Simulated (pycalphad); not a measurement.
Computed with pycalphad from the COST 507 light-alloy database (1999), at 1 atm. These are 1990s assessments: newer ones move some temperatures and phases. The system is extrapolated from its subsystems; higher-order compounds may be missing. Amounts are mole fractions of atoms. Diffusion is slow at the low end, where real alloys seldom reach equilibrium.

Task: Give the equilibrium state of Mg-3.446Al-0.7326Cu-3.425Li (wt.%) at 252 °C.

Result: HCP_A3, fraction 0.947, with 0.68 Al, <0.01 Cu, 2.9 Li wt.%; ALLI, fraction 0.045, with 74.3 Al, no Cu, 20.5 Li wt.%; LAVES_C36, fraction 0.008, with 23.4 Al, 55.5 Cu, no Li wt.%.

Task: Give the equilibrium state of Mg-3.446Al-0.7326Cu-3.425Li (wt.%) at 77 °C.

Result: HCP_A3, fraction 0.939, with 0.01 Al, <0.01 Cu, 2.7 Li wt.%; ALLI, fraction 0.050, with 74.9 Al, no Cu, 20.6 Li wt.%; ALCULI_T1, fraction 0.010, with 43.4 Al, 51.1 Cu, 5.6 Li wt.%.

Database names, with the compositions (at.%) that they take in these runs: LAVES_C36: Cu 32-36 Al 31-34 Mg 33; ALLI: Li 50 Al 46 Mg 3; ALCULI_T1: Al 50 Cu 25 Li 25. HCP_A3 is hcp. An entry "none" or "no" means that the model of the phase leaves that element out.
